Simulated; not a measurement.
Worked example: relaxation of cell and atoms of C (Fd-3m, 2 atoms in the cell).

Computed with PBE (plane waves, PAW).

The change in words: atoms on their sites; basis.ecutwfc: 420 eV → 295 eV; relax: default → cell and atoms. Reference geometry:
```xyz
2
Lattice="0.0000 1.7924 1.7924 1.7924 0.0000 1.7924 1.7924 1.7924 0.0000" Properties=species:S:1:pos:R:3 pbc="T T T"
C      0.0289     0.0289     0.0289
C      0.8962     0.8962     0.8962
```

Reference input (self-consistent single point, DFT, PBE, plane waves, default PAW files): basis.ecutwfc = 420 eV; kpoints.mp_grid.grid = 12 12 12; hamiltonian.xc = pbe; hamiltonian.pseudopotentials = {kind: paw} (the program's default PAW files); scf.occupations.method = fermi_dirac; scf.occupations.width = 0.01 eV. This run's input differs from it in these lines:

Input for the program:
```diff
@@ -6,6 +6,6 @@
   atoms:
-    - { symbol: C, position_ang: [0.028869, 0.028869, 0.028869] }
+    - { symbol: C, position_ang: [0.000000, 0.000000, 0.000000] }
     - { symbol: C, position_ang: [0.896209, 0.896209, 0.896209] }
 basis:
-  ecutwfc: 420.0
+  ecutwfc: 295.0
 kpoints:
@@ -17,2 +17,4 @@
   occupations: { method: fermi_dirac, width: 0.01 }
+relax:
+  cell: {}
 output:
```

Output, abridged:

```
   [... SCF lines of the steps left out ...]
relax step   1: F+E_penalty+E_count = -501.38130276 eV  Δ(F+E_penalty+E_count) = +0.000e0 eV  max|allowed force component| = 3.932e-17 eV/Å  Δτ_max = 0.0000 Å  P = -5.119 GPa  Ω = 11.517 Å³  (6 SCF iters, dr2 threshold 1.00e-7 eV, accepted)
relax step   2: F+E_penalty+E_count = -501.39165409 eV  Δ(F+E_penalty+E_count) = -1.035e-2 eV  max|allowed force component| = 2.591e-16 eV/Å  Δτ_max = 0.0000 Å  P = -1.572 GPa  Ω = 11.434 Å³  energy of the carried Pulay correction = +8.602e-3 eV  (6 [...]
   [... lines left out ...]
relax step   7: F+E_penalty+E_count = -501.38097737 eV  Δ(F+E_penalty+E_count) = +1.465e-4 eV  max|allowed force component| = 7.401e-17 eV/Å  Δτ_max = 0.0000 Å  P = -0.001 GPa  Ω = 11.388 Å³  energy of the carried Pulay correction = -1.467e-4 eV  (7 [...]
relax step   8: F+E_penalty+E_count = -501.38097737 eV  Δ(F+E_penalty+E_count) = +2.274e-13 eV  max|allowed force component| = 1.203e-16 eV/Å  Δτ_max = 0.0000 Å  P = +0.007 GPa  Ω = 11.388 Å³  stress off target by 7.26e-3 GPa  SCF on the basis [...]
basis re-selected at this cell: Δ(F+E_penalty+E_count) = +2.274e-13 eV, ΔP = +0.008 GPa vs the last step
the relaxation is at rest under the 48 symmetry operations that the run kept from its start: a minimum is not shown …
Stability not checked: this state was not tested for a lower state beside it, because too few of the mixer's solves of this state at the end of the SCF gave a …
Free energy (F): -501.380977 eV
Internal energy: -501.380977 eV  (E = F + TS)
   [... lines left out ...]
Fermi energy:    15.342802 eV
   [... lines left out ...]
to start a new deck from the relaxed geometry:
  cell:  # Å, volume = 11.3879 Å³
    - [-5.790014548323118e-34, 1.78568193243374, 1.78568193243374]
    - [1.78568193243374, -2.7079115823205235e-34, 1.78568193243374]
    - [1.78568193243374, 1.78568193243374, 2.013269066903863e-34]
  atoms:
    - { symbol: C, position: [-8.39443014437775e-36, 3.189883454863545e-35, -2.2944775727965847e-35] }
    - { symbol: C, position: [0.25, 0.25, 0.25] }
```

The run converged.  The full log also holds: “iter 4 did not close the SCF: its close was put off for the readings that it lacked (scf_convergence_deferred on its scf_iter line)”. The full log also holds: “iter 3 did not close the SCF: its close was put off for the readings that it lacked (scf_convergence_deferred on its scf_iter line)”.

Summary of the result:
- Free energy E − TS (on the zero of these files): -501.3810 eV
- Top of the valence band (on the code's own zero): 13.28 eV
- Gap on the k-point mesh: 4.13 eV
- Pressure: 0.01 GPa
- Final cell: a = b = c = 2.525 Å, α = β = γ = 60.00°
- Final volume per atom: 5.69 Å³
- Relaxation steps: 8

The starting cell has typed, rounded lattice constants, without a prior relaxation at this level. Its lattice was rescaled by up to half a per cent. The relaxation keeps the symmetry of its start, so its end need not be a minimum. The program's pressure includes its estimate of the finite-basis (Pulay) stress. Without the estimate this run gives -17.02 GPa. The cutoff lies below the one recommended for these files.
